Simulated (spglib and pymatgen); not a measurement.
```yaml
crystal:
  lattice:
    - [4.25369, 0.00000, 0.00000]
    - [0.00000, 3.95896, 0.00000]
    - [-1.87346, 0.00000, 7.69132]
  atoms:
    - { symbol: Tb, position: [0.39393, 0.75000, 0.79225] }
    - { symbol: Tb, position: [0.60607, 0.25000, 0.20775] }
    - { symbol: Fe, position: [0.11451, 0.75000, 0.39122] }
    - { symbol: Fe, position: [0.88549, 0.25000, 0.60878] }
    - { symbol: Si, position: [0.04343, 0.75000, 0.09858] }
    - { symbol: Si, position: [0.95657, 0.25000, 0.90142] }
    - { symbol: Si, position: [0.67214, 0.75000, 0.49601] }
    - { symbol: Si, position: [0.32786, 0.25000, 0.50399] }
```

Compute the reciprocal basis b1, b2, b3 (a_i·b_j = 2π δ_ij).

rows in 1/Å:
```
1.4771  0.0000  0.3598
0.0000  1.5871  0.0000
0.0000  0.0000  0.8169
```

Zone volume 1.915 Å⁻³.

Reduce the Γ-centred 6×6×4 Monkhorst–Pack mesh by symmetry and time reversal: how many points are left?

56 of 144.

The structure is the DFT-relaxed one (GGA, GGA+U or r2SCAN) of Materials Project entry mp-1207018. By spglib and pymatgen, symprec 0.01 Å.
